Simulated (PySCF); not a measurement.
Gas-phase reaction: SrCl2 + BrCl = SrBr + 3 Cl

Computed with PySCF and rigid-rotor harmonic-oscillator thermochemistry at 1 bar. † marks an energy on the PBE0/def2-TZVP geometry and frequencies; other levels use their own. MP2 and CCSD(T) freeze the core. Open shells (unrestricted): SrBr (multiplicity 2), Cl (multiplicity 2, electronic degeneracy 6); the rest are closed-shell singlets. Spin-orbit splitting is ignored; it lowers the true energy and changes the entropy of Cl. Sr: scalar-relativistic def2 core potential, no spin-orbit coupling. Br: all electrons, no relativistic terms. MP2 isn't extrapolated to the basis-set limit; its ΔH°(298 K) is 652.2 kJ in def2-SVP and 731.8 kJ in def2-TZVPP. CCSD(T) isn't extrapolated to the basis-set limit; its ΔH°(298 K) is 632.0 kJ in def2-SVP and 694.0 kJ in def2-TZVPP. The harmonic model lacks anharmonicity and excited electronic states, which grow with temperature; levels with a mode under 35 cm⁻¹ are left out. Soft modes under 120 cm⁻¹ make the harmonic entropy rough for SrCl2.

```tsv
level	ΔE electronic, kJ	ΔH°(298 K), kJ	ΔS°(298 K), J/K	ΔG°(1600 K), kJ
CCSD(T)/def2-SVP†	632	632	216	279
CCSD(T)/def2-TZVPP†	694	694	216	341
MP2/def2-SVP†	653	652	216	299
MP2/def2-TZVPP†	732	732	216	379
PBE/def2-TZVP†	763	763	216	410
PBE0/def2-TZVP	735	735	216	382
r2SCAN/def2-TZVP†	748	748	216	395
ωB97M-V/def2-TZVP†	758	757	216	404
```
ΔH° is lowest at CCSD(T)/def2-SVP† and highest at PBE/def2-TZVP†. No reference value is set beside these.
